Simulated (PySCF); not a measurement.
Gas-phase reaction: 3 BH2Cl = BCl3 + 2 BH3

Energies from PySCF (xtb for GFN2), thermal terms from the rigid-rotor harmonic-oscillator model, ideal gas at 1 bar. † marks an energy on the PBE0/def2-TZVP geometry and frequencies; other levels use their own. 6-31G* has spherical d functions here. All species are closed-shell singlets. B3LYP is the form with VWN-RPA correlation. BH2Cl: computed as isolated molecules; such fragments, hydroxides, amides, oligomers or adducts are transient or little studied in the gas. The harmonic model lacks anharmonicity and excited electronic states, which grow with temperature; levels with a mode under 35 cm⁻¹ are left out.

ΔH° and ΔS° at 298 K: B3LYP/6-31G* 47 kJ, -37 J/K; BLYP/def2-TZVP† 45 kJ, -37 J/K; GFN2-xTB 81 kJ, -31 J/K; M06-2X/def2-TZVP† 39 kJ, -37 J/K.

**Question.** With the heat capacities included, give log10 K (1 bar) at 500, 800, 1600, 1800, 2500 K from B3LYP/6-31G*, BLYP/def2-TZVP†, GFN2-xTB, M06-2X/def2-TZVP†.

**Answer.** 
```json
[
 {"T (K)": "500", "B3LYP/6-31G*": "-6.7", "BLYP/def2-TZVP†": "-6.6", "GFN2-xTB": "-10.0", "M06-2X/def2-TZVP†": "-5.9"},
 {"T (K)": "800", "B3LYP/6-31G*": "-4.8", "BLYP/def2-TZVP†": "-4.7", "GFN2-xTB": "-6.7", "M06-2X/def2-TZVP†": "-4.3"},
 {"T (K)": "1600", "B3LYP/6-31G*": "-3.2", "BLYP/def2-TZVP†": "-3.1", "GFN2-xTB": "-3.9", "M06-2X/def2-TZVP†": "-2.9"},
 {"T (K)": "1800", "B3LYP/6-31G*": "-3.0", "BLYP/def2-TZVP†": "-2.9", "GFN2-xTB": "-3.6", "M06-2X/def2-TZVP†": "-2.7"},
 {"T (K)": "2500", "B3LYP/6-31G*": "-2.6", "BLYP/def2-TZVP†": "-2.5", "GFN2-xTB": "-2.9", "M06-2X/def2-TZVP†": "-2.4"}
]
```
